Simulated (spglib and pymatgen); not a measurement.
## Ti6Ga16Ir7 structure problem

The cell below is in an arbitrary setting: basis, origin, orientation and order of atoms are not standard.

```
CELL_PARAMETERS angstrom
      6.10571     6.10571     0.00000
     12.21142     0.00000     0.00000
     -6.10571     0.00000    -6.10571
ATOMIC_POSITIONS crystal
  Ga 0.19685 0.24939 0.84470
  Ga 0.65701 0.26561 0.79746
  Ga 0.24409 0.97207 0.79746
  Ga 0.24409 0.67853 0.79746
  Ga 0.24409 0.26561 0.38454
  Ga 0.70425 0.49569 0.84470
  Ga 0.65701 0.26561 0.38454
  Ga 0.70425 0.98829 0.33730
  Ga 0.65701 0.55915 0.38454
  Ga 0.19685 0.74199 0.33730
  Ga 0.24409 0.97207 0.38454
  Ga 0.19685 0.49569 0.33730
  Ga 0.65701 0.97207 0.79746
  Ga 0.70425 0.74199 0.33730
  Ga 0.70425 0.74199 0.84470
  Ga 0.19685 0.49569 0.84470
  Ir 0.45055 0.61884 0.09100
  Ir 0.45055 0.11884 0.59100
  Ir 0.45055 0.61884 0.59100
  Ir 0.95055 0.11884 0.59100
  Ir 0.95055 0.61884 0.09100
  Ir 0.45055 0.11884 0.09100
  Ir 0.95055 0.61884 0.59100
  Ti 0.95055 0.31506 0.09100
  Ti 0.55811 0.31506 0.09100
  Ti 0.95055 0.92262 0.69856
  Ti 0.95055 0.92262 0.09100
  Ti 0.34299 0.92262 0.09100
  Ti 0.95055 0.31506 0.48344
```

Problem. Determine the space group and list the independent atoms.

Solution. Cubic, point group m-3m, Pearson symbol cF116; the primitive cell holds 29 atoms. Sites, in one of the equivalent choices of origin:

Space group Fm-3m (No. 225); a = 12.2114 Å, b = 12.2114 Å, c = 12.2114 Å, α = 90.00°, β = 90.00°, γ = 90.00°

```tsv
atom	site	symmetry	x	y	z
Ti	24e	4m.m	0.0000	0.0000	0.3038
Ga	32f	.3m	0.1232	0.1232	0.1232
Ga	32f	.3m	0.3532	0.3532	0.3532
Ir	4a	m-3m	0.0000	0.0000	0.0000
Ir	24d	m.mm	0.0000	0.2500	0.2500
```

The structure is the DFT-relaxed one (GGA, GGA+U or r2SCAN) of Materials Project entry mp-1193995. Analysis: spglib and pymatgen, 0.01 Å.
